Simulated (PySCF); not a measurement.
Gas-phase reaction: Si2H5 + 3 Si = 5 SiH

Computed with PySCF and rigid-rotor harmonic-oscillator thermochemistry at 1 bar. † marks an energy on the PBE0/def2-TZVP geometry and frequencies; other levels use their own. MP2 and CCSD(T) freeze the core. 6-31G* has spherical d functions here. Open shells (unrestricted): Si2H5 (multiplicity 2), Si (multiplicity 3, electronic degeneracy 9), SiH (multiplicity 2, electronic degeneracy 4). Spin-orbit splitting is ignored; it lowers the true energy and changes the entropy of Si, SiH. Si2H5: computed as isolated molecules; such fragments, hydroxides, amides, oligomers or adducts are transient or little studied in the gas. MP2 isn't extrapolated to the basis-set limit; its ΔH°(298 K) is 322.8 kJ in def2-SVP and 326.3 kJ in def2-TZVPP. CCSD(T) isn't extrapolated to the basis-set limit; its ΔH°(298 K) is 279.4 kJ in def2-SVP and 272.3 kJ in def2-TZVPP. The harmonic model lacks anharmonicity and excited electronic states, which grow with temperature; levels with a mode under 35 cm⁻¹ are left out. Internal rotation in Si2H5 is treated as a harmonic vibration of one conformer, which makes the entropy rough.

ΔH° and ΔS° at 298 K: BLYP/def2-TZVP† 215 kJ, 194 J/K; CCSD(T)/def2-SVP† 279 kJ, 194 J/K; HF/6-31G* 321 kJ, 197 J/K; M06-2X/def2-TZVP† 251 kJ, 194 J/K; MP2/def2-SVP† 323 kJ, 194 J/K.

Problem. With the heat capacities included, give log10 K (1 bar) at 800, 1000, 1400, 1800, 2000 K from BLYP/def2-TZVP†, CCSD(T)/def2-SVP†, HF/6-31G*, M06-2X/def2-TZVP†, MP2/def2-SVP†.

Solution. 
```csv
T (K),BLYP/def2-TZVP†,CCSD(T)/def2-SVP†,HF/6-31G*,M06-2X/def2-TZVP†,MP2/def2-SVP†
800,-4.0,-8.2,-10.7,-6.4,-11.1
1000,-1.3,-4.7,-6.6,-3.2,-6.9
1400,1.7,-0.7,-2.0,0.3,-2.4
1800,3.2,1.4,0.4,2.2,0.1
2000,3.8,2.1,1.3,2.8,0.9
```
